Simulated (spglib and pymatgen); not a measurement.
Simulated powder pattern, Cu Kα1, λ = 1.54056 Å (kinematic, ideal powder, no thermal factors, no anomalous dispersion; the 14 strongest lines at most, above 1 %, up to 2θ = 90°):

| 2θ (°) | I/Imax (%) |
|---|---|
| 15.47 | 20 |
| 31.76 | 14 |
| 32.47 | 100 |
| 35.50 | 40 |
| 45.14 | 19 |
| 45.53 | 47 |
| 45.67 | 6.3 |
| 57.03 | 39 |
| 58.37 | 36 |
| 66.35 | 15 |
| 75.83 | 8.4 |
| 77.57 | 7.2 |
| 83.04 | 8.2 |
| 83.88 | 5.5 |

**Question.** To which candidate does the pattern belong?
(A) Sr2Zn2As3, C2/m (No. 12), a = 16.2838 Å, b = 4.2839 Å, c = 11.9680 Å, α = γ = 90.00°, β = 126.30°
(B) Sr(CoAs)2, I4/mmm (No. 139), a = b = 3.9815 Å, c = 11.4487 Å, α = β = γ = 90.00°
(C) SrAl9Co2, P6/mmm (No. 191), a = b = 7.8430 Å, c = 3.8974 Å, α = β = 90.00°, γ = 120.00°
(D) Sr(CoGe)2, I4/mmm (No. 139), a = b = 3.9895 Å, c = 10.9664 Å, α = β = γ = 90.00°

**Answer.** B, Sr(CoAs)2, I4/mmm (No. 139), a = b = 3.9815 Å, c = 11.4487 Å, α = β = γ = 90.00°

Other candidates: Sr2Zn2As3, DFT-relaxed, Materials Project mp-1104042; SrAl9Co2, DFT-relaxed, Materials Project mp-16491; Sr(CoGe)2, DFT-relaxed, Materials Project mp-7361.

Coordinates from mp-571203 of the Materials Project (computed, not measured). (spglib and pymatgen; tolerance 0.01 Å.)
